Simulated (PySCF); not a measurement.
PySCF input file for C₂H₃ClO₂Si, SMILES Cl[SiH]1OC=CO1, TDA-B3LYP/def2-SVPD. Coordinates come from a B3LYP-D3(BJ)/def2-SVP optimisation. The structure was generated by enumeration, and PubChem lists no compound with its InChIKey, so it may never have been made.

```python
import numpy as np
from pyscf import gto, scf, dft, tdscf

mol = gto.M(
    atom='''
    Cl    2.02504442   -0.45037307    0.00000000
    Si    0.29081631    0.65664812   -0.00000000
    O    -0.74847869    0.20510799    1.24831444
    C    -1.83604189   -0.43112466    0.67084562
    C    -1.83604189   -0.43112466   -0.67084562
    O    -0.74847869    0.20510798   -1.24831445
    H     0.64898748    2.08222271   -0.00000001
    H    -2.56900460   -0.86359301    1.34938528
    H    -2.56900460   -0.86359303   -1.34938527
    ''',
    basis='def2-SVPD',
    charge=0,
    spin=0,
    symmetry=True,
    max_memory=1600,
    verbose=4,
)
mf = dft.RKS(mol, xc='b3lyp').density_fit(auxbasis='def2-universal-jkfit')
mf.grids.level = 3
mf.conv_tol = 1e-9
mf.max_cycle = 100
mf.kernel()
mf.grids = dft.Grids(mol).set(level=1).build(with_non0tab=True)  # coarser grid for the response kernel
td = tdscf.TDA(mf)
td.singlet = True
td.nstates = 10
td.conv_tol = 1e-4
td.positive_eig_threshold = 1e-6
td.kernel(x0=td.get_init_guess(mf, 15))
td.analyze()
tt = tdscf.TDA(mf)
tt.singlet = False
tt.nstates = 4
tt.conv_tol = 1e-4
tt.positive_eig_threshold = 1e-6
tt.kernel(x0=tt.get_init_guess(mf, 9))
tt.analyze(verbose=3)
```

Output:

```
PySCF version 2.14.0

[INPUT] verbose = 4
[INPUT] num. atoms = 9
[INPUT] num. electrons = 62
[INPUT] charge = 0
[INPUT] spin (= nelec alpha-beta = 2S) = 0
[INPUT] symmetry True subgroup None
[INPUT] Mole.unit = angstrom
[INPUT] Symbol           X                Y                Z      unit          X                Y                Z       unit  Magmom
[INPUT]  1 Cl     2.025044420000  -0.450373070000   0.000000000000 AA    3.826779343879  -0.851081756180   0.000000000000 Bohr   0.0
[INPUT]  2 Si     0.290816310000   0.656648120000   0.000000000000 AA    0.549563178457   1.240885107011   0.000000000000 Bohr   0.0
[INPUT]  3 O     -0.748478690000   0.205107990000   1.248314440000 AA   -1.414419734173   0.387597927060   2.358972408940 Bohr   0.0
[INPUT]  4 C     -1.836041890000  -0.431124660000   0.670845620000 AA   -3.469616325329  -0.814707532946   1.267714493664 Bohr   0.0
[INPUT]  5 C     -1.836041890000  -0.431124660000  -0.670845620000 AA   -3.469616325329  -0.814707532946  -1.267714493664 Bohr   0.0
[INPUT]  6 O     -0.748478690000   0.205107980000  -1.248314450000 AA   -1.414419734173   0.387597908163  -2.358972427837 Bohr   0.0
[INPUT]  7 H      0.648987480000   2.082222710000  -0.000000010000 AA    1.226408595472   3.934830652250  -0.000000018897 Bohr   0.0
[INPUT]  8 H     -2.569004600000  -0.863593010000   1.349385280000 AA   -4.854715106748  -1.631954271989   2.549968615720 Bohr   0.0
[INPUT]  9 H     -2.569004600000  -0.863593030000  -1.349385270000 AA   -4.854715106748  -1.631954309783  -2.549968596822 Bohr   0.0

nuclear repulsion = 364.484194272691
point group symmetry = Cs
symmetry origin: [ 1.21917805e-09 -4.65577397e-17 -2.43835633e-09]
symmetry axis x: [1.00000000e+00 1.64240515e-10 2.77094906e-10]
symmetry axis y: [ 1.64240513e-10 -1.00000000e+00  5.13899698e-09]
symmetry axis z: [ 2.77094907e-10 -5.13899678e-09 -1.00000000e+00]
num. orbitals of irrep A' = 93
num. orbitals of irrep A" = 68
number of shells = 67
number of NR pGTOs = 243
number of NR cGTOs = 161
basis = def2-SVPD
ecp = {}


[settings echo left out]
init E= -978.713807366028
HOMO (A') = -0.265515591118251  LUMO (A") = -0.0450635539956119  gap/eV = 5.99881
cycle= 1 E= -977.757739434534  delta_E= 0.956  |g|= 0.848  |ddm|= 4.65
HOMO (A') = -0.177926960181618  LUMO (A") = -0.00426853691941265  gap/eV = 4.72549
cycle= 2 E= -977.472664296529  delta_E= 0.285  |g|= 1.48  |ddm|= 2.73
HOMO (A') = -0.236912564630294  LUMO (A") = -0.00870887443194945  gap/eV = 6.20974
cycle= 3 E= -977.893313903384  delta_E= -0.421  |g|= 0.119  |ddm|= 1.71
HOMO (A') = -0.239556834157397  LUMO (A") = -0.00271087627748834  gap/eV = 6.44491
cycle= 4 E= -977.896092832831  delta_E= -0.00278  |g|= 0.0472  |ddm|= 0.251
HOMO (A') = -0.238840062827639  LUMO (A") = -0.00570360473816489  gap/eV = 6.34397
cycle= 5 E= -977.89669992898  delta_E= -0.000607  |g|= 0.00742  |ddm|= 0.0874
HOMO (A') = -0.238502518230754  LUMO (A") = -0.00495759727853651  gap/eV = 6.35508
cycle= 6 E= -977.896714384779  delta_E= -1.45e-05  |g|= 0.00113  |ddm|= 0.0162
HOMO (A') = -0.23866991337105  LUMO (A") = -0.00505336101997678  gap/eV = 6.35703
cycle= 7 E= -977.896714755934  delta_E= -3.71e-07  |g|= 0.000259  |ddm|= 0.00274
HOMO (A') = -0.238629384981148  LUMO (A") = -0.00504017885657637  gap/eV = 6.35629
cycle= 8 E= -977.896714773018  delta_E= -1.71e-08  |g|= 8.44e-05  |ddm|= 0.000512
HOMO (A') = -0.238642519872144  LUMO (A") = -0.00504252531634242  gap/eV = 6.35658
cycle= 9 E= -977.896714774695  delta_E= -1.68e-09  |g|= 1.96e-05  |ddm|= 0.000138
HOMO (A') = -0.238639874409277  LUMO (A") = -0.00504340139895953  gap/eV = 6.35648
cycle= 10 E= -977.896714774795  delta_E= -9.94e-11  |g|= 6.06e-06  |ddm|= 4.44e-05
HOMO (A') = -0.238640267728976  LUMO (A") = -0.00504248139227759  gap/eV = 6.35652
Extra cycle  E= -977.896714774787  delta_E= 7.28e-12  |g|= 7.88e-06  |ddm|= 2.14e-05
converged SCF energy = -977.896714774787
tot grids = 40864
Overwritten attributes  positive_eig_threshold  of <class 'pyscf.tdscf.rks.TDA'>


******** <class 'pyscf.tdscf.rks.TDA'> for <class 'pyscf.df.df_jk.DFSymAdaptedRKS'> ********
nstates = 10 singlet
deg_eia_thresh = 1.000e-03
wfnsym = None
conv_tol = 0.0001
eigh lindep = 1e-12
eigh level_shift = 0
eigh max_cycle = 100


Excitation energies (eV)
[5.36257219 5.72327491 5.8620297  6.51170157 6.69516662 6.88128024
 7.04190073 7.40794393 7.76805397 8.01593157]

** Singlet excitation energies and oscillator strengths **
Excited State   1:   A"      5.36257 eV    231.20 nm  f=0.0002
      31 -> 32        0.70583
Excited State   2:   A'      5.72327 eV    216.63 nm  f=0.0280
      31 -> 33       -0.67650
      31 -> 35       -0.15645
      31 -> 36        0.10156
Excited State   3:   A'      5.86203 eV    211.50 nm  f=0.0168
      31 -> 33        0.17233
      31 -> 35       -0.67468
      31 -> 36        0.10768
Excited State   4:   A'      6.51170 eV    190.40 nm  f=0.0219
      31 -> 36       -0.52943
      31 -> 37        0.45185
Excited State   5:   A'      6.69517 eV    185.18 nm  f=0.0159
      31 -> 35        0.10123
      31 -> 36        0.43807
      31 -> 37        0.53988
Excited State   6:   A"      6.88128 eV    180.18 nm  f=0.1580
      31 -> 34        0.65008
      31 -> 38       -0.11443
Excited State   7:   A"      7.04190 eV    176.07 nm  f=0.0062
      31 -> 38        0.69214
Excited State   8:   A'      7.40794 eV    167.37 nm  f=0.0043
      31 -> 39        0.67257
      31 -> 42        0.13495
Excited State   9:   A'      7.76805 eV    159.61 nm  f=0.0040
      31 -> 40       -0.69203
Excited State  10:   A"      8.01593 eV    154.67 nm  f=0.0051
      30 -> 32        0.27183
      31 -> 41        0.64293

** Transition electric dipole moments (AU) **
state          X           Y           Z        Dip. S.      Osc.
  1         0.0000      0.0000     -0.0356      0.0013      0.0002
  2        -0.4442      0.0498      0.0000      0.1998      0.0280
  3         0.2817     -0.1948      0.0000      0.1173      0.0168
  4        -0.2106     -0.3048      0.0000      0.1372      0.0219
  5         0.3084     -0.0459      0.0000      0.0972      0.0159
  6        -0.0000      0.0000      0.9681      0.9371      0.1580
  7         0.0000      0.0000      0.1902      0.0362      0.0062
  8        -0.1313     -0.0804      0.0000      0.0237      0.0043
  9         0.1374     -0.0480     -0.0000      0.0212      0.0040
 10         0.0000      0.0000     -0.1615      0.0261      0.0051

** Transition velocity dipole moments (imaginary part, AU) **
state          X           Y           Z        Dip. S.      Osc.
  1         0.0000     -0.0000      0.0025      0.0000      0.0000
  2        -0.0791      0.0468      0.0000      0.0084      0.0268
  3         0.0394     -0.0389      0.0000      0.0031      0.0095
  4        -0.0160     -0.0846      0.0000      0.0074      0.0207
  5         0.0735     -0.0350      0.0000      0.0066      0.0180
  6         0.0000      0.0000     -0.0337      0.0011      0.0030
  7        -0.0000     -0.0000     -0.0030      0.0000      0.0000
  8        -0.0133     -0.0503     -0.0000      0.0027      0.0066
  9         0.0038     -0.0098     -0.0000      0.0001      0.0003
 10        -0.0000     -0.0000     -0.0099      0.0001      0.0002

** Transition magnetic dipole moments (imaginary part, AU) **
state          X           Y           Z
  1         0.4559      0.1026      0.0000
  2        -0.0000     -0.0000     -0.5618
  3         0.0000     -0.0000     -0.4813
  4         0.0000     -0.0000     -0.2498
  5         0.0000     -0.0000     -0.2158
  6         0.6748     -1.4094      0.0000
  7         0.0736     -0.2439     -0.0000
  8         0.0000      0.0000     -0.0486
  9         0.0000     -0.0000     -0.2042
 10        -0.2821      0.1177     -0.0000


******** <class 'pyscf.tdscf.rks.TDA'> for <class 'pyscf.df.df_jk.DFSymAdaptedRKS'> ********
nstates = 4 triplet
deg_eia_thresh = 1.000e-03
wfnsym = None
conv_tol = 0.0001
eigh lindep = 1e-12
eigh level_shift = 0
eigh max_cycle = 100


Excitation energies (eV)
[4.05693644 5.23777439 5.4283621  5.74110955]

** Triplet excitation energies and oscillator strengths **
Excited State   1:   A"      4.05694 eV    305.61 nm  f=0.0000
Excited State   2:   A"      5.23777 eV    236.71 nm  f=0.0000
Excited State   3:   A'      5.42836 eV    228.40 nm  f=0.0000
Excited State   4:   A'      5.74111 eV    215.96 nm  f=0.0000
```

The calculation finished and met its thresholds.

Cost: very roughly 3 core-minutes.
